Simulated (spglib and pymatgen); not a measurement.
Space group C2/m (No. 12); a = 7.230 Å, b = 9.533 Å, c = 3.589 Å, α = γ = 90.00°, β = 90.73°

| atom | site | symmetry | x | y | z |
|---|---|---|---|---|---|
| Sr | 4e | -1 | 0.2500 | 0.2500 | 0.0000 |
| Ag | 2c | 2/m | 0.5000 | 0.5000 | 0.5000 |
| Ag | 2d | 2/m | 0.0000 | 0.5000 | 0.5000 |
| O | 4h | 2 | 0.5000 | 0.2165 | 0.5000 |
| O | 4i | m | 0.2509 | 0.0000 | 0.2178 |

### Question
How many optical modes are there at Γ, of which symmetry, and which show in IR and Raman spectra?

### Answer
Point group 2/m, 8 atoms in the primitive cell, 24 modes. Γ = 3Ag + 3Bg + 7Au + 11Bu. Acoustic: Au + 2Bu. IR active: 6Au + 9Bu. Raman active: 3Ag + 3Bg. Silent: none. (Labels as in phonopy's character tables, standard setting.)

The structure is the DFT-relaxed one (GGA, GGA+U or r2SCAN) of Materials Project entry mp-997086. By spglib and pymatgen, symprec 0.01 Å.
